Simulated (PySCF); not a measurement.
Gas-phase reaction: SiHF + H₂ ⇌ SiH₃F

Computed with PySCF (xtb for GFN2) and rigid-rotor harmonic-oscillator thermochemistry at 1 bar. † marks an energy on the PBE0/def2-TZVP geometry and frequencies; other levels use their own. CCSD(T) freezes the core. 6-31G* has spherical d functions here. All species are closed-shell singlets. B3LYP is the form with VWN-RPA correlation. SiHF: computed as isolated molecules; such fragments, hydroxides, amides, oligomers or adducts are transient or little studied in the gas. CCSD(T) isn't extrapolated to the basis-set limit; its ΔH°(298 K) is -201.1 kJ in def2-SVP and -203.3 kJ in def2-TZVPP. The harmonic model lacks anharmonicity and excited electronic states, which grow with temperature; levels with a mode under 35 cm⁻¹ are left out.

ΔH° and ΔS° at 298 K: B3LYP/def2-TZVP† -196 kJ, -131 J/K; CCSD(T)/def2-SVP† -201 kJ, -131 J/K; GFN2-xTB -258 kJ, -129 J/K; HF/6-31G* -218 kJ, -131 J/K.

**Question.** With the heat capacities included, give log10 K (1 bar) at 500, 600, 1200, 2000, 2500 K from B3LYP/def2-TZVP†, CCSD(T)/def2-SVP†, GFN2-xTB, HF/6-31G*.

**Answer.** 
```csv
T (K),B3LYP/def2-TZVP†,CCSD(T)/def2-SVP†,GFN2-xTB,HF/6-31G*
500,13.5,14.1,20.1,15.8
600,10.1,10.5,15.6,11.9
1200,1.4,1.6,4.3,2.3
2000,-2.0,-1.8,-0.1,-1.5
2500,-2.9,-2.8,-1.4,-2.6
```
